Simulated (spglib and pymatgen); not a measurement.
**Cs$_{2}$RbPdF$_{6}$ structure problem**

```yaml
crystal:
  lattice:
    - [-3.30638, 3.30638, 4.91777]
    - [3.30638, -3.30638, 4.91777]
    - [3.30638, 3.30638, -4.91777]
  atoms:
    - { symbol: Cs, position: [0.75000, 0.25000, 0.50000] }
    - { symbol: Cs, position: [0.25000, 0.75000, 0.50000] }
    - { symbol: Rb, position: [0.50000, 0.50000, 0.00000] }
    - { symbol: Pd, position: [0.00000, 0.00000, 0.00000] }
    - { symbol: F, position: [0.21415, 0.21415, 0.42830] }
    - { symbol: F, position: [0.78585, 0.78585, 0.57170] }
    - { symbol: F, position: [0.21415, 0.78585, 0.00000] }
    - { symbol: F, position: [0.78585, 0.21415, 0.00000] }
    - { symbol: F, position: [0.22675, 0.22675, 0.00000] }
    - { symbol: F, position: [0.77325, 0.77325, 0.00000] }
```

### Question
Compute the reciprocal basis b1, b2, b3 (a_i·b_j = 2π δ_ij).

### Answer
rows in 1/Å:
```
0.0000  0.9502  0.6388
0.9502  0.0000  0.6388
0.9502  0.9502  0.0000
```

Zone volume 1.153 Å⁻³.

### Question
Reduce the Γ-centred 6×6×6 Monkhorst–Pack mesh by symmetry and time reversal: how many points are left?

### Answer
30 of 216.

The structure is the DFT-relaxed one (GGA, GGA+U or r2SCAN) of Materials Project entry mp-1206231. (spglib and pymatgen; tolerance 0.01 Å.)
